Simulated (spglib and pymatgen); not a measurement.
**La$_{2}$TeO$_{6}$: a form to analyse**

Space group P2₁2₁2₁ (No. 19); a = 5.518 Å, b = 9.466 Å, c = 10.380 Å, α = 90.00°, β = 90.00°, γ = 90.00°

| atom | site | symmetry | x | y | z |
|---|---|---|---|---|---|
| La | 4a | 1 | 0.0260 | 0.3950 | 0.0440 |
| La | 4a | 1 | 0.0286 | 0.2823 | 0.6411 |
| Te | 4a | 1 | 0.0403 | 0.0037 | 0.1403 |
| O | 4a | 1 | 0.2982 | 0.1367 | 0.1753 |
| O | 4a | 1 | 0.2163 | 0.3882 | 0.4350 |
| O | 4a | 1 | 0.3240 | 0.1346 | 0.7532 |
| O | 4a | 1 | 0.1675 | 0.5536 | 0.2202 |
| O | 4a | 1 | 0.2540 | 0.0842 | 0.5093 |
| O | 4a | 1 | 0.9320 | 0.1464 | 0.0210 |

Primitive lattice vectors (Å):
```
 5.5177   0.0000   0.0000
 0.0000   9.4660   0.0000
 0.0000   0.0000  10.3804
```

Question: Compute the reciprocal basis b1, b2, b3 (a_i·b_j = 2π δ_ij).

Answer: rows in 1/Å:
```
1.1387  0.0000  0.0000
0.0000  0.6638  0.0000
0.0000  0.0000  0.6053
```

Zone volume 0.4575 Å⁻³.

Question: How many irreducible k-points remain of a Γ-centred 8×5×5 mesh, with time reversal?

Answer: 45 of 200.

The structure is the DFT-relaxed one (GGA, GGA+U or r2SCAN) of Materials Project entry mp-17350. Analysis: spglib and pymatgen, 0.01 Å.
